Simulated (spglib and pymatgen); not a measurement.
**Rb(Nb$_{3}$Se$_{4}$)$_{2}$ in P-3**

```cif
data_Nb6RbSe8
_chemical_formula_sum 'Rb1 Nb6 Se8'
_space_group_name_H-M_alt 'P-3'
_space_group_IT_number 147
_space_group_name_Hall '-P 3'
_cell_length_a 10.24337
_cell_length_b 10.24337
_cell_length_c 3.51651
_cell_angle_alpha 90.000
_cell_angle_beta 90.000
_cell_angle_gamma 120.000
loop_
_atom_site_label
_atom_site_type_symbol
_atom_site_symmetry_multiplicity
_atom_site_Wyckoff_symbol
_atom_site_fract_x
_atom_site_fract_y
_atom_site_fract_z
_atom_site_occupancy
Rb1 Rb 1 a 0.00000 0.00000 0.00000 1
Nb1 Nb 6 g 0.48757 0.10389 0.24873 1
Se1 Se 6 g 0.34363 0.28290 0.25298 1
Se2 Se 2 d 0.33333 0.66667 0.25104 1
```

Task: Which tensor components does the point group allow?

Result: 
| Quantity | Value |
|---|---|
| Point group | -3 |
| Centre of inversion | yes |
| Chiral (Sohncke) group | no |
| Spontaneous polarisation | forbidden |
| Dielectric tensor | 2 independent; non-zero ε11, ε22, ε33 |
| Piezoelectric tensor | all zero |
| Elastic tensor | 7 independent; non-zero C11, C12, C13, C14, C15, C22, C23, C24, C25, C33, C44, C46, C55, C56, C66 |

(Cartesian frame: a along x, b in the xy plane; Voigt indices.)

Structure: Materials Project mp-1219672, relaxed with DFT. Worked out with spglib and pymatgen to 0.01 Å.
